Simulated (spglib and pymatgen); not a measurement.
## Lu₅SbPd₂: one structure

```
CELL_PARAMETERS angstrom
     -3.76548     3.76548     6.67824
      3.76548    -3.76548     6.67824
      3.76548     3.76548    -6.67824
ATOMIC_POSITIONS crystal
  Lu 0.01211 0.20235 0.50000
  Lu 0.98789 0.79765 0.50000
  Lu 0.20235 0.70235 0.19024
  Lu 0.79765 0.29765 0.80976
  Lu 0.70235 0.51211 0.50000
  Lu 0.29765 0.48789 0.50000
  Lu 0.51211 0.01211 0.80976
  Lu 0.48789 0.98789 0.19024
  Lu 0.50000 0.50000 0.00000
  Lu 0.00000 0.00000 0.00000
  Sb 0.25000 0.25000 0.00000
  Sb 0.75000 0.75000 0.00000
  Pd 0.86257 0.36257 0.22514
  Pd 0.13743 0.63743 0.77486
  Pd 0.36257 0.13743 0.50000
  Pd 0.63743 0.86257 0.50000
```

**Question.** Give the reciprocal lattice vectors (with 2π) and the volume of the Brillouin zone.

**Answer.** rows in 1/Å:
```
0.0000  0.8343  0.4704
0.8343  0.0000  0.4704
0.8343  0.8343  0.0000
```

Zone volume 0.6549 Å⁻³.

**Question.** How many irreducible k-points remain of a Γ-centred 8×8×8 mesh, with time reversal?

**Answer.** 59 of 512.

The structure is the DFT-relaxed one (GGA, GGA+U or r2SCAN) of Materials Project entry mp-15846. Analysis: spglib and pymatgen, 0.01 Å.
